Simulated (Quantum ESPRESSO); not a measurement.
Tl2SnCl6, space group I4/mmm (No. 139):

```
CELL_PARAMETERS angstrom
      0.00000     4.95881     5.10907
      4.95881     0.00000     5.10907
      4.95881     4.95881     0.00000
ATOMIC_POSITIONS crystal
  Tl 0.75000 0.75000 0.75000
  Tl 0.25000 0.25000 0.25000
  Sn 0.00000 0.00000 0.00000
  Cl 0.75823 0.75823 0.24177
  Cl 0.24177 0.24177 0.75823
  Cl 0.24740 0.75260 0.75260
  Cl 0.75260 0.24740 0.24740
  Cl 0.75260 0.24740 0.75260
  Cl 0.24740 0.75260 0.24740
```
The cell was made here from a computed Materials Project entry: strained by +2 % along the cube axis and by -1 % across it, atoms relaxed (PBE without dispersion, pw.x of a modified build of Quantum ESPRESSO, symmetry kept). The parent is Tl2SnCl6 in Fm-3m; whether this form has been observed was not checked. Stability against distortions was not tested.

```csv
site,Wyckoff letter,site symmetry
Tl,d,-4m2
Sn,a,4/mmm
Cl1,e,4mm
Cl2,h,m2m
```

Cores are frozen. Against all-electron runs on small test molecules, this scheme's |Vzz| missed by −3 to −9 % on Cl. Tl, Sn had no test against all-electron runs. Spin–orbit coupling is left out, a limit on Tl, Sn.

Task: Where does symmetry force the field gradient to vanish or to be axial, and what does a PBE PAW density (pw.x of Quantum ESPRESSO, JTH datasets) with the all-electron reconstruction of Petrilli and co-workers give?

Result: 
| site | by symmetry | Vzz (a.u.) | η_Q |
|---|---|---|---|
| Tl | axial, η = 0 (an axis of order 3 or more) | 0.044 | 0.00 |
| Sn | axial, η = 0 (an axis of order 3 or more) | 0.146 | 0.00 |
| Cl1 | axial, η = 0 (an axis of order 3 or more) | 1.514 | 0.00 |
| Cl2 | η is free | 1.611 | 0.04 |
